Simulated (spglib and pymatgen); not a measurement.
## Pr2MoO6: a form to analyse

```cif
data_Mo8O48Pr16
_chemical_formula_sum 'Pr16 Mo8 O48'
_space_group_name_H-M_alt 'C2/c'
_space_group_IT_number 15
_space_group_name_Hall '-C 2yc'
_cell_length_a 16.86994
_cell_length_b 11.51795
_cell_length_c 5.57928
_cell_angle_alpha 90.000
_cell_angle_beta 108.072
_cell_angle_gamma 90.000
loop_
_space_group_symop_operation_xyz
  'x, y, z'
  '-x, -y, -z'
  '-x, y, -z+1/2'
  'x, -y, z+1/2'
  'x+1/2, y+1/2, z'
  '-x+1/2, -y+1/2, -z'
  '-x+1/2, y+1/2, -z+1/2'
  'x+1/2, -y+1/2, z+1/2'
loop_
_atom_site_label
_atom_site_type_symbol
_atom_site_symmetry_multiplicity
_atom_site_Wyckoff_symbol
_atom_site_fract_x
_atom_site_fract_y
_atom_site_fract_z
_atom_site_occupancy
Pr1 Pr 4 e 0.00000 0.36810 0.25000 1
Pr2 Pr 4 e 0.00000 0.11130 0.75000 1
Pr3 Pr 8 f 0.17240 0.11690 0.38300 1
Mo1 Mo 8 f 0.34690 0.14350 0.06060 1
O1 O 8 f 0.07570 0.23980 0.08510 1
O2 O 8 f 0.39300 0.21990 0.35580 1
O3 O 8 f 0.27020 0.05580 0.13780 1
O4 O 8 f 0.22710 0.29920 0.22700 1
O5 O 8 f 0.41840 0.03650 0.02020 1
O6 O 8 f 0.09300 0.01600 0.57920 1
```

With the formal charges Pr +3, Mo +6, O -2, give the electrostatic site potentials and the Ewald energy per formula unit.

Ewald energy -416.75 eV per Pr2MoO6 (-40210 kJ/mol). Potentials: Pr (4e at 0.000, 0.368, 0.250) -29.56 V, Pr (4e at 0.000, 0.111, 0.750) -32.80 V, Pr (8f) -31.49 V, Mo (8f) -59.10 V, O (8f at 0.076, 0.240, 0.085) 22.57 V, O (8f at 0.393, 0.220, 0.356) 25.55 V, O (8f at 0.270, 0.056, 0.138) 26.14 V, O (8f at 0.227, 0.299, 0.227) 26.70 V, O (8f at 0.418, 0.036, 0.020) 27.57 V, O (8f at 0.093, 0.016, 0.579) 16.92 V (zero of potential: the cell average). This is the point-charge term alone, without repulsion, polarisation or covalency.

The structure is the DFT-relaxed one (GGA, GGA+U or r2SCAN) of Materials Project entry mp-1209740. (spglib and pymatgen; tolerance 0.01 Å.)
